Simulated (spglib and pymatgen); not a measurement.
```cif
data_Er4Ni4O12
_chemical_formula_sum 'Er4 Ni4 O12'
_space_group_name_H-M_alt 'Pnma'
_space_group_IT_number 62
_space_group_name_Hall '-P 2ac 2n'
_cell_length_a 5.49543
_cell_length_b 7.33201
_cell_length_c 5.10714
_cell_angle_alpha 90.000
_cell_angle_beta 90.000
_cell_angle_gamma 90.000
loop_
_atom_site_label
_atom_site_type_symbol
_atom_site_symmetry_multiplicity
_atom_site_Wyckoff_symbol
_atom_site_fract_x
_atom_site_fract_y
_atom_site_fract_z
_atom_site_occupancy
Er1 Er 4 c 0.07798 0.25000 0.97851 1
Ni1 Ni 4 b 0.00000 0.00000 0.50000 1
O1 O 8 d 0.19389 0.55237 0.19286 1
O2 O 4 c 0.46918 0.25000 0.10561 1
```

Question: Describe the stacking of atomic layers parallel to (100) and the surface mesh of an ideal cut.

Answer: Surface mesh 5.107 Å × 7.332 Å, angle 90.0°, area 37.45 Å². The stacking repeats (up to a lateral shift) every 5.495 Å. Layers (atoms within 0.1 Å grouped), per mesh:

```
layer  height (Å)  atoms  gap to next (Å)
-----  ----------  -----  ---------------
1            0.00     O2             0.62
2            0.62     O2             0.64
3            1.25     Er             0.26
4            1.51      O             0.17
5            1.68    Ni2             0.17
6            1.85      O             0.26
7            2.11     Er             0.64
8            2.75     O2             0.62
9            3.36     O2             0.64
10           4.00     Er             0.26
11           4.26      O             0.17
12           4.43    Ni2             0.17
13           4.60      O             0.26
14           4.86     Er             0.64
```

The structure is the DFT-relaxed one (GGA, GGA+U or r2SCAN) of Materials Project entry mp-18983. Worked out with spglib and pymatgen to 0.01 Å.
